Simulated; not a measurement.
The gradient vanishes at this geometry of Al(Me)2(OH2) (point group C1).

```xyz
12

Al    -0.0479     0.0016     0.7728
C      1.7444    -0.2822    -0.0276
H      2.2127    -1.2299     0.2575
H      2.4318     0.5086     0.2911
H      1.7036    -0.2399    -1.1239
C     -1.1296     1.5277     0.1374
H     -1.0952     1.6024    -0.9560
H     -0.7399     2.4680     0.5417
H     -2.1795     1.4645     0.4371
O     -0.9617    -1.5758    -0.2262
H     -0.3060    -2.2537    -0.4316
H     -1.6329    -1.9914     0.3278
```
Charge 0, spin multiplicity 2.

Is this stationary point a minimum or a saddle point for PBE0/def2-TZVP, unrestricted as run? Give the evidence from the Hessian.

Minimum. Harmonic wavenumbers (cm⁻¹): 73, 89, 108, 139, 150, 176, 310, 426, 500, 555, 573, 610 (the lowest ones). At this point <S²> = 0.75.
